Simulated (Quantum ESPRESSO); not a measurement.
## Electric field gradients in K$_{2}$AlTlF$_{6}$

```
AlK2TlF6
1.0
    0.00000     4.47618     4.47618
    4.47618     0.00000     4.47618
    4.47618     4.47618     0.00000
K Al Tl F
2 1 1 6
Direct
  0.75000   0.75000   0.75000
  0.25000   0.25000   0.25000
  0.00000   0.00000   0.00000
  0.50000   0.50000   0.50000
  0.79485   0.20515   0.20515
  0.20515   0.79485   0.79485
  0.20515   0.79485   0.20515
  0.79485   0.20515   0.79485
  0.20515   0.20515   0.79485
  0.79485   0.79485   0.20515
```
The geometry is a computed Materials Project entry, not a measured one. It is K2AlTlF6 in Fm-3m; whether this form has been observed was not checked. Stability against distortions was not tested.

Convention: |Vzz| is the largest principal value, η_Q = (Vxx − Vyy)/Vzz, |C_Q| = |eQVzz/h|. Cores are frozen. Against all-electron runs on small test molecules, this scheme's |Vzz| missed by −6 to +4 % (−29 % in KF) on F.

Quadrupole moments taken as inputs (sizes, barn, from the tables of PySCF and pymatgen): ³⁹K 0.0585, ²⁷Al 0.1466.

**Question.** What do the calculations give at each independent site (field gradients by a PBE PAW density (pw.x of a modified build of Quantum ESPRESSO, JTH datasets) with the all-electron reconstruction of Petrilli and co-workers, 22.5 Ha, k-mesh 5×5×5 through Γ)?

**Answer.** 
| site | site symmetry | Vzz (a.u.) | η_Q | ∣C_Q∣ (MHz) |
|---|---|---|---|---|
| K (atoms 1, 2) | -43m | 0 | – | 0 (³⁹K) |
| Al (atom 3) | m-3m | 0 | – | 0 (²⁷Al) |
| Tl (atom 4) | m-3m | 0 | – | – |
| F (atoms 5, 6, 7, 8, 9, 10) | 4mm | 0.666 | 0.00 | – |
